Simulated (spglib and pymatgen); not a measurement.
Space group Amm2 (No. 38); a = 8.090 Å, b = 4.953 Å, c = 8.293 Å, α = 90.00°, β = 90.00°, γ = 90.00°

| atom | site | symmetry | x | y | z |
|---|---|---|---|---|---|
| Ta | 4c | .m. | 0.1830 | 0.0000 | 0.3300 |
| Ta | 4c | .m. | 0.3069 | 0.0000 | 0.6631 |
| V | 2a | mm2 | 0.0000 | 0.0000 | 0.8339 |
| V | 4e | m.. | 0.5000 | 0.2469 | 0.4140 |
| V | 2b | mm2 | 0.5000 | 0.5000 | 0.6717 |
| Co | 4c | .m. | 0.2423 | 0.0000 | 0.0001 |
| Co | 4d | m.. | 0.0000 | 0.2532 | 0.0899 |

Question: Expand the sites to the full conventional cell.

Answer: 24 atoms, in fractional coordinates:

```
atom       x       y       z
----  ------  ------  ------
Ta    0.1830  0.0000  0.3300
Ta    0.1830  0.5000  0.8300
Ta    0.8170  0.0000  0.3300
Ta    0.8170  0.5000  0.8300
Ta    0.3069  0.0000  0.6631
Ta    0.3069  0.5000  0.1631
Ta    0.6931  0.0000  0.6631
Ta    0.6931  0.5000  0.1631
V     0.0000  0.0000  0.8339
V     0.0000  0.5000  0.3339
V     0.5000  0.2469  0.4140
V     0.5000  0.2531  0.9140
V     0.5000  0.7469  0.9140
V     0.5000  0.7531  0.4140
V     0.5000  0.0000  0.1717
V     0.5000  0.5000  0.6717
Co    0.2423  0.0000  0.0001
Co    0.2423  0.5000  0.5001
Co    0.7577  0.0000  0.0001
Co    0.7577  0.5000  0.5001
Co    0.0000  0.2468  0.5899
Co    0.0000  0.2532  0.0899
Co    0.0000  0.7468  0.0899
Co    0.0000  0.7532  0.5899
```

The structure is the DFT-relaxed one (GGA, GGA+U or r2SCAN) of Materials Project entry mp-1217850. Analysis: spglib and pymatgen, 0.01 Å.
